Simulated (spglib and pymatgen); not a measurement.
Total pair distribution g(r) of the ideal crystal, all pairs weighted alike, broadened by a Gaussian of σ = 0.08 Å:

```csv
r (Å),g(r)
2.0,0.00
2.1,0.05
2.2,0.87
2.3,3.02
2.4,2.21
2.5,0.34
2.6,0.01
2.7,0.00
2.8,0.00
2.9,0.00
3.0,0.04
3.1,0.82
3.2,3.54
3.3,3.60
3.4,0.87
3.5,0.09
3.6,0.61
3.7,2.22
3.8,2.17
3.9,2.25
4.0,3.04
4.1,1.28
4.2,0.13
4.3,0.00
4.4,0.00
4.5,0.03
4.6,0.19
4.7,0.25
4.8,0.07
4.9,0.07
5.0,0.56
5.1,1.31
5.2,1.71
5.3,2.01
5.4,1.54
5.5,1.17
5.6,0.43
5.7,0.11
5.8,0.69
5.9,1.79
6.0,1.80
```

Problem. To which candidate does the pair distribution belong?
A) Eu(SiPd)2, I4/mmm (No. 139), a = b = 4.2368 Å, c = 9.9528 Å, α = β = γ = 90.00°
B) EuSiPd, P2₁3 (No. 198), a = b = c = 6.4372 Å, α = β = γ = 90.00°
C) Dy(SiPd)2, I4/mmm (No. 139), a = b = 4.1291 Å, c = 9.9261 Å, α = β = γ = 90.00°
D) Ce(SiPd)2, I4/mmm (No. 139), a = b = 4.2356 Å, c = 9.9062 Å, α = β = γ = 90.00°

Solution. B, EuSiPd, P2₁3 (No. 198), a = b = c = 6.4372 Å, α = β = γ = 90.00°

Other candidates: Ce(SiPd)2, DFT-relaxed, Materials Project mp-3826; Dy(SiPd)2, DFT-relaxed, Materials Project mp-3301; Eu(SiPd)2, DFT-relaxed, Materials Project mp-20115.

Structure: Materials Project mp-1102440, relaxed with DFT. (spglib and pymatgen; tolerance 0.01 Å.)
